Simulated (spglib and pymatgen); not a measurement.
```yaml
crystal:
  lattice:
    - [0.00000, 4.26079, 4.26079]
    - [4.26079, 0.00000, 4.26079]
    - [4.26079, 4.26079, 0.00000]
  atoms:
    - { symbol: Rb, position: [0.75000, 0.75000, 0.75000] }
    - { symbol: Rb, position: [0.25000, 0.25000, 0.25000] }
    - { symbol: H, position: [0.80731, 0.80731, 0.19269] }
    - { symbol: H, position: [0.19269, 0.19269, 0.80731] }
    - { symbol: H, position: [0.19269, 0.80731, 0.80731] }
    - { symbol: H, position: [0.80731, 0.19269, 0.19269] }
    - { symbol: H, position: [0.80731, 0.19269, 0.80731] }
    - { symbol: H, position: [0.19269, 0.80731, 0.19269] }
    - { symbol: Pt, position: [0.00000, 0.00000, 0.00000] }
```

Question: Give it as an XYZ file.

Answer: 
```xyz
9
Lattice="0.0000 4.2608 4.2608 4.2608 0.0000 4.2608 4.2608 4.2608 0.0000" Properties=species:S:1:pos:R:3 pbc="T T T"
Rb     6.3912     6.3912     6.3912
Rb     2.1304     2.1304     2.1304
H      4.2608     4.2608     6.8796
H      4.2608     4.2608     1.6420
H      6.8796     4.2608     4.2608
H      1.6420     4.2608     4.2608
H      4.2608     6.8796     4.2608
H      4.2608     1.6420     4.2608
Pt     0.0000     0.0000     0.0000
```

Coordinates from mp-643101 of the Materials Project (computed, not measured). Worked out with spglib and pymatgen to 0.01 Å.
